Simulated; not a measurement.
**Conductance against length: 1,4-phenylene with thiolate ends, between Au (111) faces with adatoms, and longer members**

Aim: the decay constant of the conductance with molecular length.

Program: an electronic-structure code. Level of theory: DFT PBE, plane waves, PAW; relaxation of a junction, electrodes held but for their tips, in the first sound run; inputs show where later runs differ. Results are calculated unless marked as measured.

## Step 1: The structure

The cell holds 86 atoms: 74 Au, 2 S, 6 C and 4 H. Cell: a = 8.825 Å, b = 8.825 Å, c = 29.611 Å, α = 90.0°, β = 90.0°, γ = 60.0°. Electrodes: Au (111) 3x3 face with an adatom; the apex atoms were set 8.332 Å apart; the free molecule is Sc1ccc(S)cc1. Regions: lower lead, 37 atoms (37 Au); bridge, 12 atoms (2 S, 6 C and 4 H); upper lead, 37 atoms (37 Au). The structure is stacked along c, and the current runs across the ab planes.

## Step 2: Relaxing the junction, 86 atoms, molecule oligophenyl 1, thiolate ends, units 1

The bridge and the electrodes' tips relax, while 72 atoms stay at the lead's spacing, so that the ends still repeat as a lead.

Input file input.yaml:

```yaml
crystal:
  lattice:
    - [8.8246926292, 0.0, 0.0]
    - [4.4123463146, 7.6424079975, 0.0]
    - [0.0, 0.0, 29.6112781909]
  atoms:
    - { symbol: Au, position: [0.722222222, 0.722222222, 0.0] }
    - { symbol: Au, position: [0.722222222, 0.055555556, 0.0] }
    - { symbol: Au, position: [0.722222222, 0.388888889, 0.0] }
    - { symbol: Au, position: [0.055555556, 0.722222222, 0.0] }
    - { symbol: Au, position: [0.055555556, 0.055555556, 0.0] }
    - { symbol: Au, position: [0.055555556, 0.388888889, 0.0] }
    - { symbol: Au, position: [0.388888889, 0.722222222, 0.0] }
    - { symbol: Au, position: [0.388888889, 0.055555556, 0.0] }
    - { symbol: Au, position: [0.388888889, 0.388888889, 0.0] }
    - { symbol: Au, position: [0.833333333, 0.833333333, 0.081110214] }
    - { symbol: Au, position: [0.833333333, 0.166666667, 0.081110214] }
    - { symbol: Au, position: [0.833333333, 0.5, 0.081110214] }
    - { symbol: Au, position: [0.166666667, 0.833333333, 0.081110214] }
    - { symbol: Au, position: [0.166666667, 0.166666667, 0.081110214] }
    - { symbol: Au, position: [0.166666667, 0.5, 0.081110214] }
    - { symbol: Au, position: [0.5, 0.833333333, 0.081110214] }
    - { symbol: Au, position: [0.5, 0.166666667, 0.081110214] }
    - { symbol: Au, position: [0.5, 0.5, 0.081110214] }
    - { symbol: Au, position: [0.944444444, 0.944444444, 0.162220429] }
    - { symbol: Au, position: [0.944444444, 0.277777778, 0.162220429] }
    - { symbol: Au, position: [0.944444444, 0.611111111, 0.162220429] }
    - { symbol: Au, position: [0.277777778, 0.944444444, 0.162220429] }
    - { symbol: Au, position: [0.277777778, 0.277777778, 0.162220429] }
    - { symbol: Au, position: [0.277777778, 0.611111111, 0.162220429] }
    - { symbol: Au, position: [0.611111111, 0.944444444, 0.162220429] }
    - { symbol: Au, position: [0.611111111, 0.277777778, 0.162220429] }
    - { symbol: Au, position: [0.611111111, 0.611111111, 0.162220429] }
    - { symbol: Au, position: [0.055555556, 0.055555556, 0.243330643] }
    - { symbol: Au, position: [0.055555556, 0.388888889, 0.243330643] }
    - { symbol: Au, position: [0.055555556, 0.722222222, 0.243330643] }
    - { symbol: Au, position: [0.388888889, 0.055555556, 0.243330643] }
    - { symbol: Au, position: [0.388888889, 0.388888889, 0.243330643] }
    - { symbol: Au, position: [0.388888889, 0.722222222, 0.243330643] }
    - { symbol: Au, position: [0.722222222, 0.055555556, 0.243330643] }
    - { symbol: Au, position: [0.722222222, 0.388888889, 0.243330643] }
    - { symbol: Au, position: [0.722222222, 0.722222222, 0.243330643] }
    - { symbol: Au, position: [0.5, 0.5, 0.318763142] }
    - { symbol: S, position: [0.380132975, 0.389228197, 0.369980961] }
    - { symbol: C, position: [0.44754037, 0.451761059, 0.419797638] }
    - { symbol: C, position: [0.608873903, 0.445239442, 0.421635589] }
    - { symbol: C, position: [0.660821576, 0.493851898, 0.461099892] }
    - { symbol: C, position: [0.55245733, 0.548241111, 0.499092145] }
    - { symbol: C, position: [0.391123817, 0.554762667, 0.497254201] }
    - { symbol: C, position: [0.339176196, 0.506150132, 0.457789904] }
    - { symbol: S, position: [0.619864737, 0.6107741, 0.548908809] }
    - { symbol: H, position: [0.696055352, 0.402073405, 0.392624872] }
    - { symbol: H, position: [0.786712601, 0.488358851, 0.461885648] }
    - { symbol: H, position: [0.303942232, 0.597928788, 0.52626493] }
    - { symbol: H, position: [0.213285322, 0.511642849, 0.457004184] }
    - { symbol: Au, position: [0.5, 0.5, 0.600126643] }
    - { symbol: Au, position: [0.277777778, 0.277777778, 0.675559143] }
    - { symbol: Au, position: [0.277777778, 0.611111111, 0.675559143] }
    - { symbol: Au, position: [0.277777778, 0.944444444, 0.675559143] }
    - { symbol: Au, position: [0.611111111, 0.277777778, 0.675559143] }
    - { symbol: Au, position: [0.611111111, 0.611111111, 0.675559143] }
    - { symbol: Au, position: [0.611111111, 0.944444444, 0.675559143] }
    - { symbol: Au, position: [0.944444444, 0.277777778, 0.675559143] }
    - { symbol: Au, position: [0.944444444, 0.611111111, 0.675559143] }
    - { symbol: Au, position: [0.944444444, 0.944444444, 0.675559143] }
    - { symbol: Au, position: [0.388888889, 0.388888889, 0.756669357] }
    - { symbol: Au, position: [0.388888889, 0.722222222, 0.756669357] }
    - { symbol: Au, position: [0.388888889, 0.055555556, 0.756669357] }
    - { symbol: Au, position: [0.722222222, 0.388888889, 0.756669357] }
    - { symbol: Au, position: [0.722222222, 0.722222222, 0.756669357] }
    - { symbol: Au, position: [0.722222222, 0.055555556, 0.756669357] }
    - { symbol: Au, position: [0.055555556, 0.388888889, 0.756669357] }
    - { symbol: Au, position: [0.055555556, 0.722222222, 0.756669357] }
    - { symbol: Au, position: [0.055555556, 0.055555556, 0.756669357] }
    - { symbol: Au, position: [0.5, 0.5, 0.837779571] }
    - { symbol: Au, position: [0.5, 0.833333333, 0.837779571] }
    - { symbol: Au, position: [0.5, 0.166666667, 0.837779571] }
    - { symbol: Au, position: [0.833333333, 0.5, 0.837779571] }
    - { symbol: Au, position: [0.833333333, 0.833333333, 0.837779571] }
    - { symbol: Au, position: [0.833333333, 0.166666667, 0.837779571] }
    - { symbol: Au, position: [0.166666667, 0.5, 0.837779571] }
    - { symbol: Au, position: [0.166666667, 0.833333333, 0.837779571] }
    - { symbol: Au, position: [0.166666667, 0.166666667, 0.837779571] }
    - { symbol: Au, position: [0.611111111, 0.611111111, 0.918889786] }
    - { symbol: Au, position: [0.611111111, 0.944444444, 0.918889786] }
    - { symbol: Au, position: [0.611111111, 0.277777778, 0.918889786] }
    - { symbol: Au, position: [0.944444444, 0.611111111, 0.918889786] }
    - { symbol: Au, position: [0.944444444, 0.944444444, 0.918889786] }
    - { symbol: Au, position: [0.944444444, 0.277777778, 0.918889786] }
    - { symbol: Au, position: [0.277777778, 0.611111111, 0.918889786] }
    - { symbol: Au, position: [0.277777778, 0.944444444, 0.918889786] }
    - { symbol: Au, position: [0.277777778, 0.277777778, 0.918889786] }
kpoints:
  mp_grid: { grid: [2, 2, 1] }
scf:
  occupations: { method: fermi_dirac, width: 0.1 }
hamiltonian:
  xc: pbe
relax:
  constraints:
    - { sites: [0, 1, 2, 3, 4, 5, 6, 7, 8, 9, 10, 11, 12, 13, 14, 15, 16, 17, 18, 19, 20, 21, 22, 23, 24, 25, 26, 27, 28, 29, 30, 31, 32, 33, 34, 35, 50, 51, 52, 53, 54, 55, 56, 57, 58, 59, 60, 61, 62, 63, 64, 65, 66, 67, 68, 69, 70, 71, 72, 73, 74, 75, 76, 77, 78, 79, 80, 81, 82, 83, 84, 85] }
  f_tol: 0.05
  max_steps: 35
```

Command:

```console
$ dft run input.yaml --threads 16 --pin off --max-ram 61440MiB --backend cuda --events-out ev --progress --plain --runs-dir out --max-vram 78GiB
```

Numbers of over 12 decimals in the logs are rounded to 6 here.

Output:

```text
Warning: the atoms were moved onto the symmetric positions of the space group found under crystal.symmetry.tolerance 1.0e-5 (fractional; no operation is sought that the atoms, as they stand in a round, miss by more than twice it, and no atom is moved by as much as it), and the run uses the moved positions. Before a round's move an operation carried an atom to 1.77e-5 Å from where it should land, the largest such dist [...]
[...]
SCF 1 converged in 8 iterations: F = -976414.215691 eV  dr2 = 3.80e-6
[...]
SCF 2 converged in 6 iterations: F = -976414.332000 eV  dr2 = 4.37e-6
[...]
SCF 3 converged in 5 iterations: F = -976414.417946 eV  dr2 = 1.07e-5
[...]
SCF 4 converged in 5 iterations: F = -976414.432638 eV  dr2 = 1.55e-6
[...]
SCF 5 converged in 5 iterations: F = -976414.434431 eV  dr2 = 4.24e-7
[...]
SCF 6 converged in 2 iterations: F = -976414.434432 eV  dr2 = 7.03e-8
[...]
SCF converged after 2 iterations
[...]
- { symbol: Au, position: [0.055556, 0.055556, 0.243331] }
    - { symbol: Au, position: [0.055556, 0.388889, 0.243331] }
    - { symbol: Au, position: [0.055556, 0.722222, 0.243331] }
    - { symbol: Au, position: [0.388889, 0.055556, 0.243331] }
    - { symbol: Au, position: [0.388889, 0.388889, 0.243331] }
    - { symbol: Au, position: [0.388889, 0.722222, 0.243331] }
    - { symbol: Au, position: [0.722222222, 0.055556, 0.243331] }
    - { symbol: Au, position: [0.722222, 0.388889, 0.243331] }
    - { symbol: Au, position: [0.722222, 0.722222, 0.243331] }
    - { symbol: Au, position: [0.493658, 0.496207, 0.315306] }
    - { symbol: S, position: [0.381706, 0.396411, 0.370558] }
    - { symbol: C, position: [0.449732, 0.451818, 0.419510] }
    - { symbol: C, position: [0.612995, 0.445042, 0.422335] }
    - { symbol: C, position: [0.662025, 0.493865, 0.461440] }
    - { symbol: C, position: [0.550268, 0.548182, 0.499380] }
    - { symbol: C, position: [0.387005, 0.554958, 0.496554] }
    - { symbol: C, position: [0.337975, 0.506135, 0.457449] }
    - { symbol: S, position: [0.618294, 0.603589, 0.548332] }
    - { symbol: H, position: [0.700956, 0.398818, 0.393329] }
    - { symbol: H, position: [0.788689, 0.486772, 0.463642] }
    - { symbol: H, position: [0.299044, 0.601182, 0.525561] }
    - { symbol: H, position: [0.211311, 0.513228, 0.455248] }
    - { symbol: Au, position: [0.506342, 0.503793, 0.603584] }
    - { symbol: Au, position: [0.277778, 0.277778, 0.675559] }
    - { symbol: Au, position: [0.277777778, 0.611111, 0.675559] }
    - { symbol: Au, position: [0.277778, 0.944444, 0.675559] }
    - { symbol: Au, position: [0.611111, 0.277778, 0.675559] }
    - { symbol: Au, position: [0.611111111, 0.611111, 0.675559] }
    - { symbol: Au, position: [0.611111, 0.944444, 0.675559] }
    - { symbol: Au, position: [0.944444444, 0.277778, 0.675559] }
    - { symbol: Au, position: [0.944444, 0.611111, 0.675559] }
    - { symbol: Au, position: [0.944444, 0.944444, 0.675559] }
    - { symbol: Au, position: [0.388889, 0.388889, 0.756669] }
    - { symbol: Au, position: [0.388889, 0.722222, 0.756669] }
    - { symbol: Au, position: [0.388889, 0.055556, 0.756669] }
    - { symbol: Au, position: [0.722222, 0.388889, 0.756669] }
    - { symbol: Au, position: [0.722222, 0.722222, 0.756669] }
    - { symbol: Au, position: [0.722222222, 0.055556, 0.756669] }
    - { symbol: Au, position: [0.055556, 0.388889, 0.756669] }
    - { symbol: Au, position: [0.055556, 0.722222, 0.756669] }
    - { symbol: Au, position: [0.055556, 0.055556, 0.756669] }
    - { symbol: Au, position: [0.500000, 0.5, 0.837780] }
    - { symbol: Au, position: [0.5, 0.833333, 0.837780] }
    - { symbol: Au, position: [0.5, 0.166667, 0.837780] }
    - { symbol: Au, position: [0.833333, 0.5, 0.837780] }
    - { symbol: Au, position: [0.833333, 0.833333, 0.837780] }
    - { symbol: Au, position: [0.833333333, 0.166667, 0.837780] }
    - { symbol: Au, position: [0.166667, 0.5, 0.837780] }
    - { symbol: Au, position: [0.166667, 0.833333, 0.837780] }
    - { symbol: Au, position: [0.166667, 0.166667, 0.837780] }
    - { symbol: Au, position: [0.611111111, 0.611111, 0.918890] }
    - { symbol: Au, position: [0.611111, 0.944444, 0.918890] }
    - { symbol: Au, position: [0.611111, 0.277778, 0.918890] }
    - { symbol: Au, position: [0.944444, 0.611111, 0.918890] }
    - { symbol: Au, position: [0.944444, 0.944444, 0.918890] }
    - { symbol: Au, position: [0.944444444, 0.277778, 0.918890] }
    - { symbol: Au, position: [0.277777778, 0.611111, 0.918890] }
    - { symbol: Au, position: [0.277778, 0.944444, 0.918890] }
    - { symbol: Au, position: [0.277778, 0.277778, 0.918890] }
```

Wall time 11 s (1 × NVIDIA GB200 with 16 threads of Arm Neoverse V2, shared host); peak memory 1.8 GiB.

Step by step:

```
step  energy less that of the first step (eV)  largest force component (eV/Å)
   1                                   0.0000                          0.8586
   2                                  -0.1163                          0.9340
   3                                  -0.2023                          0.5056
   4                                  -0.2169                          0.1902
   5                                  -0.2187                          0.0374
   6                                  -0.2187                          0.0376
```

The atoms that moved most (Å):

```
atom      dx      dy      dz  length
Au50   0.073   0.029   0.102   0.129
Au37  -0.073  -0.029  -0.102   0.129
 S45  -0.046  -0.055  -0.017   0.073
 S38   0.046   0.055   0.017   0.073
 H47   0.010  -0.012   0.052   0.054
 H49  -0.010   0.012  -0.052   0.054
 H46   0.029  -0.025   0.021   0.043
 H48  -0.029   0.025  -0.021   0.043
```

This step gave:

```
energy at zero smearing : -976413.8025 eV
```

The largest force component on a free atom ends at 0.038 eV/Å, under the limit of 0.05. The apex atoms end 8.54 Å apart, and their nearest bridge atoms lie at 2.30 Å (Au–S) and 2.30 Å (Au–S).

(Part 1 of 4 ends here.)

[Logs are printed without paths, hosts, clocks, repeated set-up lines and the standing remarks that a program may print on its own settings, such as how far it seeks lower states.]

[Hosts, paths, dates, database ids (printed as entryN), source tags and the programs' standing remarks are cut or masked in the printed files.]
